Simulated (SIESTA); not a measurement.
# Cost against accuracy: kgrid.MonkhorstPack for La₂ScSi₂ (P1, 10 atoms in the cell)

Cell: a = 7.4770 Å, b = 7.4770 Å, c = 4.5714 Å, α = 90.00°, β = 90.00°, γ = 90.00°.

Computed with GGA PBEsol, numerical atomic orbitals DZP, PseudoDojo PBEsol standard norm-conserving potentials (rewritten from UPF to PSML) in SIESTA.

Base settings: XC.functional = GGA; XC.authors = PBEsol; potentials = PseudoDojo PBEsol standard; PAO.BasisSize = DZP; PAO.EnergyShift = 0.01 Ry; MeshCutoff = 350 Ry; kgrid.MonkhorstPack = 2 2 4; OccupationFunction = FD; ElectronicTemperature = 100 meV; MaxSCFIterations = 150.

Misses are taken against the tightest run, 9 9 14, which need not be fully converged itself. The energy is the free energy per atom.

Core times come from one kind of shared machine and are given to one figure; runs under 30 s give none.

The starting cell comes from a database of computed structures (which also holds hypothetical and non-ambient phases and stackings), without a prior relaxation at this level. Its atoms were displaced at random from the sites of space group no. 127. Values carry the incompleteness of an atom-centred basis. In the base run, forces exceed 1 eV/Å. Without a gap this mesh is coarse (it stands for a supercell whose shortest vector is 15 Å).

```tsv
kgrid.MonkhorstPack	energy less reference (meV/atom)	pressure less reference (GPa)	largest difference in the force on any atom (eV/Å)	core time / reference (rough)
1 1 1	-120.93	-3.02	1.603	0.3
1 1 2	-62.51	-0.45	1.127	0.3
2 2 2	21.44	0.31	0.113	0.3
2 2 3	3.38	0.08	0.060	0.3
2 2 4	-2.11	0.00	0.084	0.3
3 3 4	0.58	0.06	0.046	0.3
3 3 5	0.16	0.02	0.023	0.3
4 4 6	-0.59	-0.01	0.008	0.4
5 5 7	-0.04	0.00	0.004	0.4
5 5 8	0.04	0.00	0.004	0.5
6 6 10	0.03	0.00	0.002	0.6
7 7 11	0.01	0.00	0.001	0.6
9 9 14	0.00	0.00	0.000	1
```

Coarsest setting among those run that, with all tighter ones, holds the energy within 10 meV/atom of the reference: 2 2 3, off by 3.4 meV/atom; it needs about 0.3 of the reference's time.
